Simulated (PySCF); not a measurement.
Gas-phase reaction: 3 TaCl5 + N2 + NH3 = 3 TaCl3NH + 6 Cl

Computed with PySCF (xtb for GFN2) and rigid-rotor harmonic-oscillator thermochemistry at 1 bar. † marks an energy on the PBE0/def2-TZVP geometry and frequencies; other levels use their own. CCSD(T) freezes the core. Open shells (unrestricted): Cl (multiplicity 2, electronic degeneracy 6); the rest are closed-shell singlets. GFN2 has no spin-polarisation term. Spin-orbit splitting is ignored; it lowers the true energy and changes the entropy of Cl. Ta: scalar-relativistic def2 core potential, no spin-orbit coupling. TaCl3NH: computed as isolated molecules; such fragments, hydroxides, amides, oligomers or adducts are transient or little studied in the gas. CCSD(T) isn't extrapolated to the basis-set limit. The harmonic model lacks anharmonicity and excited electronic states, which grow with temperature; levels with a mode under 35 cm⁻¹ are left out. Soft modes under 120 cm⁻¹ make the harmonic entropy rough for TaCl5, TaCl3NH.

ΔH° and ΔS° at 298 K: BLYP/def2-TZVP† 1505 kJ, 510 J/K; CCSD(T)/def2-SVP† 1424 kJ, 510 J/K; GFN2-xTB 1770 kJ, 493 J/K; HF/def2-TZVP† 1121 kJ, 510 J/K.

Problem. With the heat capacities included, give log10 K (1 bar) at 600, 800, 1800, 2000, 2500 K from BLYP/def2-TZVP†, CCSD(T)/def2-SVP†, GFN2-xTB, HF/def2-TZVP†.

Solution. 
```
T (K)  BLYP/def2-TZVP†  CCSD(T)/def2-SVP†  GFN2-xTB  HF/def2-TZVP†
-----  ---------------  -----------------  --------  -------------
600             -104.3              -97.3    -128.3          -70.9
800              -71.5              -66.2     -89.7          -46.4
1800             -16.5              -14.2     -25.2           -5.4
2000             -12.1              -10.0     -20.1           -2.1
2500              -4.1               -2.4     -10.7            3.9
```
